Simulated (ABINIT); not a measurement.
Planning a run of ABINIT 10.8.3 on MoS2 (P6_3/mmc). The input:

```
acell 3*1.0 Angstrom
rprim 
  3.169000000004 -0.000000000001 0.000000000000
  -1.584500000001 2.744434504597 0.000000000000
  0.000000000000 0.000000000000 12.324000000000
ntypat 2
znucl 42 16
natom 6
typat 1 1 2 2 2 2
xred 
  0.333333333333 0.666666666667 0.250000000000
  0.666666666667 0.333333333333 0.750000000000
  0.333333333333 0.666666666667 0.623000000000
  0.666666666667 0.333333333333 0.123000000000
  0.333333333333 0.666666666667 0.877000000000
  0.666666666667 0.333333333333 0.377000000000
pp_dirpath "pseudos"
pseudos "Mo.upf, S.upf"
ecut 36
ngkpt 3 3 1
nshiftk 1
shiftk 0 0 0
kptopt 1
chksymbreak 0
istwfk *1
occopt 1
irdwfk 1
optdriver 4
nband 437
gwcalctyp 0
ecutsigx 36
symsigma 1
nkptgw 2
kptgw 
  0.0000000000 0.0000000000 0.0000000000
  0.3333333333 0.3333333333 0.0000000000
bdgw 
  25 28
  25 28
ecuteps 10.76
irdscr 1
ppmodel 1
indata_prefix "in"
outdata_prefix "out"
tmpdata_prefix "tmp"
```

The database entry behind the starting cell differs from later determinations by our own check (about 0.3 % long), so it need not match the best structure at ambient conditions.

```sh
OMP_NUM_THREADS=1 mpirun -n 4 abinit run.abi > log
```

Q: Estimate wall time and host memory on 4 MPI ranks of Arm Neoverse V2, shared host.

It took 3 min; on shared hardware allow 89 s to 5.9 min. Peak host memory was 3.1 GiB.

[Paths, hosts, dates, memory and timing lines, banners, echoed tables and standing remarks are left out of the program output.]

[Logs are printed without paths, hosts, clocks, repeated set-up lines and the standing remarks that a program may print on its own settings, such as how far it seeks lower states.]

[Runs of the session that timed out or met a known fault of the program may be left out.]

[Hosts, paths, dates, database ids (printed as entryN), source tags and the programs' standing remarks are cut or masked in the printed files.]

[G0W0 gaps are taken among the corrected bands and points alone; a level outside them can change the order at an edge.]

[Where the unnamed code stands beside ABINIT at settings called matched, ABINIT's density can come from a denser mesh and the files from another edition; pairs whose starting gaps differed by over 0.03 eV were left out, so agreement reads better than it is.]
